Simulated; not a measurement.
# S on Rh(111): change of the work function, part 2 of 3

Wanted: Δφ(θ) for S/Rh(111), starting from the fcc site.

Plane-wave DFT, PBE, built-in PAW.

So far, work function, upper face (eV): step 2 (the clean slab) 5.17.

### Step 3. The covered slab, k-mesh 6×6×1, coverage 0.25 ML

System of this step: Rh16S (S/Rh(111)). The cell holds 17 atoms: 16 Rh and 1 S. Its edges and angles: a = 5.374 Å, b = 5.374 Å, c = 26.590 Å, α = 90.0°, β = 90.0°, γ = 60.0°. Vacuum lies along c.

The clean slab as it ended is repeated in the plane and the adsorbate is set on one face; the cell's size fixes the coverage, and the k-mesh shrinks with it to keep the sampling density about even. Adsorbate and upper layers relax, since the dipole depends on the height.

The input, input.yaml:

```yaml
crystal:
  lattice:
    - [5.374011537, -1.0e-10, 0.0]
    - [2.6870057685, 4.6540305112, 0.0]
    - [0.0, 0.0, 26.5901879525]
  atoms:
    - { symbol: Rh, position: [0.0, 0.0, 0.3384707177] }
    - { symbol: Rh, position: [0.1666666667, 0.1666666667, 0.420979763] }
    - { symbol: Rh, position: [0.3333333333, 0.3333333333, 0.5033468765] }
    - { symbol: Rh, position: [0.0, 0.0, 0.5856976453] }
    - { symbol: Rh, position: [0.0, 0.5, 0.3384707177] }
    - { symbol: Rh, position: [0.1666666667, 0.6666666667, 0.420979763] }
    - { symbol: Rh, position: [0.3333333333, 0.8333333333, 0.5033468765] }
    - { symbol: Rh, position: [0.0, 0.5, 0.5856976453] }
    - { symbol: Rh, position: [0.5, 0.0, 0.3384707177] }
    - { symbol: Rh, position: [0.6666666667, 0.1666666667, 0.420979763] }
    - { symbol: Rh, position: [0.8333333333, 0.3333333333, 0.5033468765] }
    - { symbol: Rh, position: [0.5, 0.0, 0.5856976453] }
    - { symbol: Rh, position: [0.5, 0.5, 0.3384707177] }
    - { symbol: Rh, position: [0.6666666667, 0.6666666667, 0.420979763] }
    - { symbol: Rh, position: [0.8333333333, 0.8333333333, 0.5033468765] }
    - { symbol: Rh, position: [0.5, 0.5, 0.5856976453] }
    - { symbol: S, position: [0.1666666667, 0.1666666667, 0.6615292823] }
kpoints:
  mp_grid: { grid: [6, 6, 1] }
hamiltonian:
  xc: pbe
scf:
  occupations: { method: fermi_dirac, width: 0.1 }
  convergence: { dr2_threshold: 1.0e-08 }
efield:
  axis: 3
  dipole_correction: true
  ramp_position: 0.97
  ramp_width: 0.06
relax:
  f_tol: 0.02
  max_steps: 60
  constraints: [{ sites: [0, 1, 4, 5, 8, 9, 12, 13] }]
output:
  dos: { projected: true, e_range: [-8, 4] }
  write_potential: true
  write_density: true
  volumetric_format: npy
  elf: true
```

Command:

```bash
dft run input.yaml --threads 4 --pin off --max-ram 6144MiB --backend cpu --events-out ev --progress --plain --runs-dir out
```

Numbers of over 12 decimals in the logs are rounded to 6 here.

Log:

```text
[...]
Crystal: 17 atoms, lattice volume = 665.042 Å³
Basis set: ecut = 420 eV, 12899 PW (Γ), exchange–correlation on 72×72×360 points (8 copies of the dense FFT grid, shifted against one another)
Bands: 167, of which v1, the nominal top of the filled ones, is band 139 counted from 1 (138 counted from 0)
Symmetry: 6 space group operations
[...]
k-points: 7 of 36 (time reversal used)
[...]
SCF iter   1: F=—  HF=-103343.841407 eV  |F-HF|=—  |Δ(HF+E_count)|=         —  Δρ=6.35e-3  dr2=2.88e0  ethr=1.77e-3  p=-0.030 e·Å  D=-8.30e-3 V/Å  ΔV_dip=0.22 eV  dr2_dipole=1.11e0  V_vac-E_F(+/−)=5.27/5.05 eV  ⟨swp⟩=8.1  Hψ=5465  notcnv=0  defer=24
[...]
SCF iter  10: F=-103343.820184 eV  HF=-103343.820184 eV  |F-HF|=3.86e-8  |Δ(HF+E_count)|=   1.05e-7  Δρ=5.65e-7  dr2=3.40e-9  ethr=3.60e-12  p=-0.055 e·Å  D=-1.51e-2 V/Å  ΔV_dip=0.40 eV  dr2_dipole=8.99e-11  V_vac-E_F(+/−)=5.56/5.15 eV  ⟨swp⟩=15.9  Hψ=8873  notcnv=0
SCF 1 converged in 10 iterations: F = -103343.820184 eV  dr2 = 3.40e-9
[...]
relax step   1: F+E_penalty+E_count = -103343.82018443 eV  Δ(F+E_penalty+E_count) = +0.000e0 eV  max|allowed force component| = 3.172e0 eV/Å  Δτ_max = 0.0000 Å  (10 SCF iters, accepted)
[...]
SCF iter  10: F=-103344.403318 eV  HF=-103344.403318 eV  |F-HF|=2.88e-8  |Δ(HF+E_count)|=   1.21e-7  Δρ=7.55e-7  dr2=7.73e-9  ethr=3.60e-12  p=-0.022 e·Å  D=-5.93e-3 V/Å  ΔV_dip=0.16 eV  dr2_dipole=8.56e-10  V_vac-E_F(+/−)=5.32/5.16 eV  ⟨swp⟩=15.3  Hψ=8546  notcnv=0
SCF 2 converged in 10 iterations: F = -103344.403318 eV  dr2 = 7.73e-9
relax step   2: F+E_penalty+E_count = -103344.40331820 eV  Δ(F+E_penalty+E_count) = -5.831e-1 eV  max|allowed force component| = 1.528e0 eV/Å  Δτ_max = 0.1949 Å  (10 SCF iters, accepted)
SCF iter   1: F=—  HF=-103344.526457 eV  |F-HF|=—  |Δ(HF+E_count)|=         —  Δρ=3.91e-3  dr2=1.37e-1  ethr=9.51e-4  p=-0.022 e·Å  D=-5.93e-3 V/Å  ΔV_dip=0.16 eV  dr2_dipole=3.96e-3  V_vac-E_F(+/−)=5.33/5.17 eV  ⟨swp⟩=5.0  Hψ=2805  notcnv=0  defer=42
[...]
SCF iter  10: F=-103344.513537 eV  HF=-103344.513537 eV  |F-HF|=1.12e-8  |Δ(HF+E_count)|=   6.32e-8  Δρ=6.61e-7  dr2=7.75e-9  ethr=3.60e-12  p=-0.005 e·Å  D=-1.27e-3 V/Å  ΔV_dip=0.03 eV  dr2_dipole=1.34e-9  V_vac-E_F(+/−)=5.20/5.16 eV  ⟨swp⟩=15.7  Hψ=8525  notcnv=0
SCF 3 converged in 10 iterations: F = -103344.513537 eV  dr2 = 7.75e-9
relax step   3: F+E_penalty+E_count = -103344.51353715 eV  Δ(F+E_penalty+E_count) = -1.102e-1 eV  max|allowed force component| = 4.784e-1 eV/Å  Δτ_max = 0.1658 Å  (10 SCF iters, accepted)
[...]
relax step   4: F+E_penalty+E_count = -103344.52185118 eV  Δ(F+E_penalty+E_count) = -8.314e-3 eV  max|allowed force component| = 5.139e-2 eV/Å  Δτ_max = 0.0489 Å  (9 SCF iters, accepted)
SCF iter   1: F=—  HF=-103344.523156 eV  |F-HF|=—  |Δ(HF+E_count)|=         —  Δρ=1.21e-3  dr2=2.07e-2  ethr=2.37e-5  p=-0.007 e·Å  D=-1.96e-3 V/Å  ΔV_dip=0.05 eV  dr2_dipole=6.06e-3  V_vac-E_F(+/−)=5.22/5.16 eV  ⟨swp⟩=2.6  Hψ=2122  notcnv=0  defer=40
[...]
SCF iter   9: F=-103344.523149 eV  HF=-103344.523149 eV  |F-HF|=1.87e-8  |Δ(HF+E_count)|=   3.42e-8  Δρ=3.85e-7  dr2=1.80e-9  ethr=3.60e-12  p=-0.007 e·Å  D=-2.00e-3 V/Å  ΔV_dip=0.05 eV  dr2_dipole=5.76e-11  V_vac-E_F(+/−)=5.22/5.17 eV  ⟨swp⟩=9.4  Hψ=7546  notcnv=0
SCF 5 converged in 9 iterations: F = -103344.523149 eV  dr2 = 1.80e-9
relax step   5: F+E_penalty+E_count = -103344.52314950 eV  Δ(F+E_penalty+E_count) = -1.298e-3 eV  max|allowed force component| = 8.530e-3 eV/Å  Δτ_max = 0.0130 Å  (9 SCF iters, accepted)
NSCF: frozen V_eff on 7 k-points
[...]
SCF converged after 9 iterations
Free energy (F): -103344.523149 eV
[...]
Internal energy: -103343.665209 eV  (E = F + TS)
E sigma→0 (E₀):  -103344.094179 eV
Entropy (-TS):   -0.857940 eV (-50.467 meV/atom)
Fermi energy:    4.263879 eV
Dipole field:    D = -0.002001 V/Å  (p = -0.007353 e·Å, saw-weighted, corrected)
Work function:   Φ+ = 5.2188 eV   Φ− = 5.1656 eV
[...]
--- Forces (eV/Å), atoms counted from 1 ---
  atom   1  Rh    -0.03776597    -0.02180420     0.05621096
  atom   2  Rh     0.00000000    -0.00000000     0.07992697
  atom   3  Rh    -0.00063879    -0.00036881    -0.00491876
  atom   4  Rh     0.00738754     0.00426520     0.00045636
  atom   5  Rh     0.00000000     0.04360839     0.05621096
  atom   6  Rh     0.00514077    -0.00296802    -0.12293707
  atom   7  Rh     0.00000000     0.00073762    -0.00491876
  atom   8  Rh    -0.00000000    -0.00853040     0.00045636
  atom   9  Rh     0.03776597    -0.02180420     0.05621096
  atom  10  Rh     0.00000000     0.00593605    -0.12293707
  atom  11  Rh     0.00063879    -0.00036881    -0.00491876
  atom  12  Rh    -0.00738754     0.00426520     0.00045636
  atom  13  Rh    -0.00000000    -0.00000000     0.12949310
  atom  14  Rh    -0.00514077    -0.00296802    -0.12293707
  atom  15  Rh     0.00000000     0.00000000    -0.00374953
  atom  16  Rh    -0.00000000     0.00000000     0.00721101
  atom  17  S     -0.00000000     0.00000000     0.00069073
  max |Σ_I F_I| component: 6.73e-6 eV/Å
--- Band table (eV; the first three rows and the last of 7) ---
  k-point 0: bands = [... 135 lower, 4.6795, 4.6795, 4.8759, 4.8812, 4.8812, 4.9042, 4.9042, 5.0017, ... 24 higher]
  k-point 1: bands = [... 135 lower, 4.4710, 4.4876, 4.5539, 4.6112, 4.6537, 4.6689, 4.6823, 4.8124, ... 24 higher]
  k-point 2: bands = [... 135 lower, 3.8883, 4.0052, 4.0363, 4.1306, 4.1757, 4.2128, 4.2731, 4.3597, ... 24 higher]
  k-point 6: bands = [... 135 lower, 3.9216, 4.0343, 4.0630, 4.0789, 4.2796, 4.3070, 4.3328, 4.3391, ... 24 higher]
--- Relaxed structure (5 steps of the walk, 5 accepted, 0 SCFs on fresh bases) ---
  F+E_penalty+E_count = -103344.52314950 eV   max|allowed force component| = 8.530e-3 eV/Å
  atoms:
    - { symbol: Rh, position: [-1.7959490104491818e-17, -1.795949010449182e-17, 0.338471] }
    - { symbol: Rh, position: [0.166667, 0.166667, 0.420980] }
    - { symbol: Rh, position: [0.333543, 0.333543, 0.503654] }
    - { symbol: Rh, position: [-0.00312024, -0.00312024, 0.588126] }
    - { symbol: Rh, position: [-5.551115123125783e-17, 0.5, 0.338471] }
    - { symbol: Rh, position: [0.166667, 0.666667, 0.420980] }
    - { symbol: Rh, position: [0.333543, 0.832914, 0.503654] }
    - { symbol: Rh, position: [-0.00312024, 0.506240, 0.588126] }
    - { symbol: Rh, position: [0.500000, -1.7959490104895715e-17, 0.338471] }
    - { symbol: Rh, position: [0.666667, 0.166667, 0.420980] }
    - { symbol: Rh, position: [0.832914, 0.333543, 0.503654] }
    - { symbol: Rh, position: [0.506240, -0.00312024, 0.588126] }
    - { symbol: Rh, position: [0.500000, 0.500000, 0.338471] }
    - { symbol: Rh, position: [0.666667, 0.666667, 0.420980] }
    - { symbol: Rh, position: [0.833333, 0.833333, 0.503509] }
    - { symbol: Rh, position: [0.500000, 0.500000, 0.586016] }
    - { symbol: S, position: [0.166667, 0.166667, 0.649377] }
```

It took 2.3 min on 4 threads of Arm Neoverse V1, shared host; peak memory 2.6 GiB.

Step by step:

```csv
step,energy less that of the first step (eV),largest force component (eV/Å)
1,0.0000,3.1716
2,-0.5831,1.5279
3,-0.6934,0.4784
4,-0.7017,0.0514
5,-0.7030,0.0085
```

Forces are held to the 6 operations that the run works with; a distortion that breaks them can't arise in this run.

The atoms that moved most (Å):

```csv
atom,dx,dy,dz,length
S17,0.000,0.000,-0.323,0.323
Rh4,-0.025,-0.015,0.065,0.071
Rh12,0.025,-0.015,0.065,0.071
Rh8,0.000,0.029,0.065,0.071
Rh16,0.000,0.000,0.008,0.008
Rh3,0.002,0.001,0.008,0.008
Rh11,-0.002,0.001,0.008,0.008
Rh7,0.000,-0.002,0.008,0.008
```

The relaxed structure:

```cif
data_structure
_symmetry_space_group_name_H-M 'P 1'
_symmetry_Int_Tables_number 1
_cell_length_a 5.3740
_cell_length_b 5.3740
_cell_length_c 26.5902
_cell_angle_alpha 90.000
_cell_angle_beta 90.000
_cell_angle_gamma 60.000
_cell_volume 665.04
loop_
_atom_site_label
_atom_site_type_symbol
_atom_site_fract_x
_atom_site_fract_y
_atom_site_fract_z
_atom_site_occupancy
Rh1 Rh 0.00000 0.00000 0.33847 1
Rh2 Rh 0.16667 0.16667 0.42098 1
Rh3 Rh 0.33354 0.33354 0.50365 1
Rh4 Rh 0.99688 0.99688 0.58813 1
Rh5 Rh 0.00000 0.50000 0.33847 1
Rh6 Rh 0.16667 0.66667 0.42098 1
Rh7 Rh 0.33354 0.83291 0.50365 1
Rh8 Rh 0.99688 0.50624 0.58813 1
Rh9 Rh 0.50000 0.00000 0.33847 1
Rh10 Rh 0.66667 0.16667 0.42098 1
Rh11 Rh 0.83291 0.33354 0.50365 1
Rh12 Rh 0.50624 0.99688 0.58813 1
Rh13 Rh 0.50000 0.50000 0.33847 1
Rh14 Rh 0.66667 0.66667 0.42098 1
Rh15 Rh 0.83333 0.83333 0.50351 1
Rh16 Rh 0.50000 0.50000 0.58602 1
S17 S 0.16667 0.16667 0.64938 1
```

Numbers from this step:

```yaml
energy_at_zero_smearing: -103344.0942 eV
work_function_upper_face: 5.219 eV
work_function_lower_face: 5.166 eV
dipole_along_the_normal: -0.007353 e·Å
step_between_the_vacuum_levels: 0.05320 eV
```

Running mean over 2.194 Å of the planar mean; the ramp of the sawtooth is left out. Table of electron's electrostatic potential energy less the Fermi level by z:

```csv
z (Å),electron's electrostatic potential energy less the Fermi level (eV)
3.5,5.17
4.0,5.17
4.5,5.16
5.0,5.16
5.5,5.15
6.0,5.10
6.5,4.91
7.0,4.15
7.5,0.966
8.0,-5.57
8.5,-11.0
9.0,-12.7
9.5,-13.0
10.0,-13.1
10.5,-13.1
11.0,-13.2
11.5,-13.2
12.0,-13.2
12.5,-13.2
13.0,-13.2
13.5,-13.1
14.0,-12.8
14.5,-12.6
15.0,-12.8
15.5,-13.1
16.0,-12.7
16.5,-9.14
17.0,-2.91
17.5,1.23
18.0,2.81
18.5,3.99
19.0,4.86
19.5,5.15
20.0,5.20
20.5,5.22
21.0,5.22
21.5,5.22
22.0,5.22
22.5,5.22
23.0,5.22
```

The density of states has structure finer than the step of the table below, so its rows give means over 0.5 eV, whole bins alone (the curve runs from -8 to 1.98 eV). Peaks (eV: height): -3.76: 44.4, -3.70: 63.0, -2.59: 43.5, -2.32: 43.2, -1.53: 60.1, -1.17: 44.7, 0.06: 44.7.

The density of states by energy, zero at the Fermi level; means over each step:

energy (eV), density of states (states/eV a cell) and a bar:
```
     -7.5        0.1 
     -7.0        1.0 #
     -6.5        1.2 #
     -6.0        6.2 ######
     -5.5       21.7 ####################
     -5.0       28.1 ##########################
     -4.5       22.0 ####################
     -4.0       21.0 ###################
     -3.5       21.8 ####################
     -3.0       26.9 ########################
     -2.5       33.0 ##############################
     -2.0       22.4 ####################
     -1.5       24.9 #######################
     -1.0       25.4 #######################
     -0.5       25.2 #######################
      0.0       26.5 ########################
      0.5       27.0 #########################
      1.0       12.0 ###########
      1.5        5.6 #####
```

Projected DOS per atom over height of the atomic layer and energy from the Fermi level. Layers: Rh4 Rh4 Rh4 Rh4 S from below.

Values in states/eV, 22 rows by 5 columns, each cell a mean:
```
0.30 0.25 0.21 0.22 0.28
0.22 0.22 0.26 0.31 0.38
0.81 0.74 0.87 1.16 1.09
1.79 2.09 1.85 1.20 0.29
1.84 1.42 1.41 1.54 0.45
1.86 1.37 1.25 1.74 0.35
1.92 1.16 1.41 1.71 0.38
1.76 1.27 1.44 1.57 0.48
1.88 1.04 1.06 1.63 0.49
2.38 1.62 1.65 1.80 0.62
1.91 1.93 1.86 1.79 0.36
1.29 1.61 1.63 1.48 0.61
1.04 1.21 1.33 1.14 0.64
1.30 1.10 1.29 1.31 0.77
1.43 1.56 1.34 1.39 1.13
1.13 2.28 1.96 1.28 1.67
0.52 1.82 1.75 1.00 1.18
0.12 0.47 0.51 0.48 0.69
0.03 0.12 0.12 0.05 0.06
0.02 0.10 0.10 0.02 0.02
0.01 0.05 0.05 0.01 0.01
0.00 0.00 0.00 0.00 0.00
```
Columns: height of the atomic layer (Å) from 9 to 17.3 (not evenly spaced); rows upwards: energy from the Fermi level (eV) from -7.96 to 1.95.

ELF in the ca plane at fractional y = 0.167, with atoms of Rh and S within 0.2 Å of it. It is the smooth field of the valence electrons, not physical close to the nuclei.

Ten even steps from '0' (0.00) to '9' (0.92), each cell a mean:
```
34432222222234432234432467653100000000000000
34432222222234432234432223211000000000000000
22222235532223322222322111000000000000000000
22222367763222222222222210000000000000000000
22222378873222222222332210000000000000000000
22222367752222222222222110000000000000000000
23322234432223322223332211000000000000000000
34432222222234432234432233321000000000000000
34432222222234432223433577764200000000000000
23222235532223322222225889987410000000000000
22222367763222222222247646998520000000000000
33222378873222221122247404998631000000000000
22222367762222222222237757998520000000000000
23322234432223322222225889986410000000000000
```
Columns run along c (16.0 Å, from fractional 0.32 to 0.92 of the cell), rows up along a (5.4 Å). Atoms in or near the plane, at fractional coordinates: Rh at (0.42, 0.17), Rh at (0.42, 0.67), S at (0.65, 0.17).

Valence density in the ca plane at fractional y = 0.167, with atoms of Rh and S within 0.2 Å of it. It is the smooth field of the valence electrons, not physical close to the nuclei.

Ten steps, logarithmic in the rise over the least value, from '0' (0 e/Å³) to '9' (12 e/Å³), each cell a mean:
```
46542223322245543345543222100000000000000000
45542223322245543245542110000000000000000000
34432356653234432234432100000000000000000000
22222479974222222222221100000000000000000000
22222589984222221122221000000000000000000000
23322478874223322223321100000000000000000000
34432346643234432234432100000000000000000000
45542223322245543345543211000000000000000000
45542233332245543235543332100000000000000000
34432356653234432233433444320000000000000000
22222479974222221122234444421000000000000000
22222589984222221122234424431000000000000000
23322478874223222122334444421000000000000000
34432346543234432234433444310000000000000000
```
Columns run along c (16.0 Å, from fractional 0.32 to 0.92 of the cell), rows up along a (5.4 Å). Atoms in or near the plane, at fractional coordinates: Rh at (0.42, 0.17), Rh at (0.42, 0.67), S at (0.65, 0.17).

Electrostatic potential energy in the ca plane at fractional y = 0.167, with atoms of Rh and S within 0.2 Å of it. With pseudopotentials it is smooth inside the atoms' cores, unlike the true potential.

Ten even steps from '0' (-52 eV) to '9' (9 eV), each cell a mean:
```
64478988899864468875468999999999999999999999
74578988889874468875468999999999999999999999
87789853368987789987789999999999999999999999
98899610017998899999899999999999999999999999
99998500006999999999999999999999999999999999
98899710027998899998899999999999999999999999
86689864468987789987679999999999999999999999
64478988889874468875468999999999999999999999
74578988889874468875568889999999999999999999
87789853368987789987788656899999999999999999
98899610017998899999886333589999999999999999
99998500006999999999985243489999999999999999
98899710027998899998886333589999999999999999
86689864468987789987678766899999999999999999
```
Columns run along c (16.0 Å, from fractional 0.32 to 0.92 of the cell; values clipped at the 3rd and 97th percentile), rows up along a (5.4 Å). Atoms in or near the plane, at fractional coordinates: Rh at (0.42, 0.17), Rh at (0.42, 0.67), S at (0.65, 0.17).

The relaxation took 5 steps and lowered the energy by 0.70 eV; the largest force on the free atoms ends at 0.0085 eV/Å.

By hand: a sheet of dipoles makes a step −p/(ε₀A) in the electron's potential. With e/ε₀ = 180.95 V·Å, p = -0.007353 e·Å and A = 25.01 Å², that is −180.95 × (-0.007353) / 25.01 = +0.053 eV, and the two vacuum levels of the run differ by +0.053 eV.

The covered face has 5.22 eV, +0.05 eV against the clean one; the bare back face has moved by -0.00 eV, a measure of how thin the slab is.

(Part 2 of 3 ends here.)

[Logs are printed without paths, hosts, clocks, repeated set-up lines and the standing remarks that a program may print on its own settings, such as how far it seeks lower states.]

[Hosts, paths, dates, database ids (printed as entryN), source tags and the programs' standing remarks are cut or masked in the printed files.]

[Maps of the electrostatic potential energy from the program leave out the sawtooth potential of an applied field or a dipole correction, so their vacuum need not be flat; planar profiles and work functions include it.]

[The density of states shown here was stored with 400 of the rows of the run's finer table, so its peaks can read low, often by over a quarter, or be missed, and its means over a window can be off by a tenth or more.]
